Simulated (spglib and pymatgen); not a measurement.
Simulated powder pattern, Cu Kα, λ = 1.54184 Å (kinematic, ideal powder, no thermal factors, no anomalous dispersion; the 14 strongest lines at most, above 1 %, up to 2θ = 90°):

| 2θ (°) | I/Imax (%) |
|---|---|
| 19.29 | 15 |
| 31.42 | 48 |
| 31.69 | 100 |
| 31.70 | 100 |
| 31.72 | 49 |
| 45.25 | 68 |
| 45.61 | 32 |
| 56.10 | 21 |
| 56.12 | 21 |
| 56.42 | 10 |
| 56.49 | 38 |
| 56.62 | 21 |
| 66.19 | 18 |
| 66.21 | 18 |

Q: Pick the candidate that matches the pattern.
A. Sr2FeSbO6, C2/m (No. 12), a = 9.8118 Å, b = 5.6678 Å, c = 5.7008 Å, α = γ = 90.00°, β = 125.50°
B. Sr2ScSbO6, P2₁/c (No. 14), a = 5.7720 Å, b = 5.7515 Å, c = 9.9636 Å, α = γ = 90.00°, β = 125.33°
C. Y2CrSbO7, Imma (No. 74), a = 7.1867 Å, b = 7.2482 Å, c = 10.1512 Å, α = β = γ = 90.00°
D. Sr2CrSbO6, C2/m (No. 12), a = 9.7819 Å, b = 5.6415 Å, c = 5.6940 Å, α = γ = 90.00°, β = 125.57°

A: D, Sr2CrSbO6, C2/m (No. 12), a = 9.7819 Å, b = 5.6415 Å, c = 5.6940 Å, α = γ = 90.00°, β = 125.57°

Other candidates: Sr2FeSbO6, DFT-relaxed, Materials Project mp-1218824; Sr2ScSbO6, DFT-relaxed, Materials Project mp-1106218; Y2CrSbO7, DFT-relaxed, Materials Project mp-1216201.

Structure: Materials Project mp-1084823, relaxed with DFT. Worked out with spglib and pymatgen to 0.01 Å.
